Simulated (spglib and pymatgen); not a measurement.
```cif
data_Al2Er4Si4
_chemical_formula_sum 'Er4 Al2 Si4'
_space_group_name_H-M_alt 'Immm'
_space_group_IT_number 71
_space_group_name_Hall '-I 2 2'
_cell_length_a 4.05237
_cell_length_b 5.61998
_cell_length_c 8.60359
_cell_angle_alpha 90.000
_cell_angle_beta 90.000
_cell_angle_gamma 90.000
loop_
_atom_site_label
_atom_site_type_symbol
_atom_site_symmetry_multiplicity
_atom_site_Wyckoff_symbol
_atom_site_fract_x
_atom_site_fract_y
_atom_site_fract_z
_atom_site_occupancy
Er1 Er 4 j 0.00000 0.50000 0.21068 1
Al1 Al 2 a 0.00000 0.00000 0.00000 1
Si1 Si 4 h 0.00000 0.21051 0.50000 1
```

Q: Compute the powder pattern for neutron radiation (λ = 1.5401 Å).

A: Simulated powder pattern, neutron, λ = 1.5401 Å (kinematic, ideal powder, no thermal factors, coherent scattering alone; the 30 strongest lines at most, above 1 %, up to 2θ = 90°):

| 2θ (°) | d (Å) | I/Imax (%) | hkl |
|---|---|---|---|
| 27.10 | 3.287 | 22 | (110) |
| 31.81 | 2.810 | 11 | (020) |
| 34.30 | 2.612 | 100 | (112) |
| 35.09 | 2.554 | 18 | (013) |
| 38.21 | 2.353 | 34 | (022) |
| 38.41 | 2.341 | 26 | (103) |
| 40.40 | 2.230 | 43 | (121) |
| 41.96 | 2.151 | 19 | (004) |
| 44.67 | 2.026 | 31 | (200) |
| 53.85 | 1.700 | 19 | (130) |
| 55.81 | 1.645 | 10 | (015) |
| 58.04 | 1.587 | 16 | (213) |
| 58.28 | 1.581 | 14 | (132) |
| 58.81 | 1.568 | 21 | (033) |
| 60.21 | 1.535 | 32 | (222) |
| 62.95 | 1.475 | 20 | (204) |
| 66.47 | 1.405 | 12 | (040) |
| 67.85 | 1.380 | 56 | (125) |
| 70.52 | 1.334 | 9.6 | (134) |
| 74.16 | 1.277 | 15 | (215)+(026) |
| 75.62 | 1.256 | 28 | (312) |
| 76.76 | 1.240 | 29 | (233) |
| 78.12 | 1.222 | 8.6 | (303) |
| 79.41 | 1.205 | 15 | (321) |
| 79.47 | 1.205 | 9.7 | (143) |
| 79.78 | 1.201 | 10 | (017) |
| 81.79 | 1.176 | 9.5 | (044) |
| 81.79 | 1.176 | 14 | (107) |
| 83.67 | 1.155 | 19 | (240) |
| 89.31 | 1.096 | 10 | (330) |

Structure: Materials Project mp-10529, relaxed with DFT. Analysis: spglib and pymatgen, 0.01 Å.
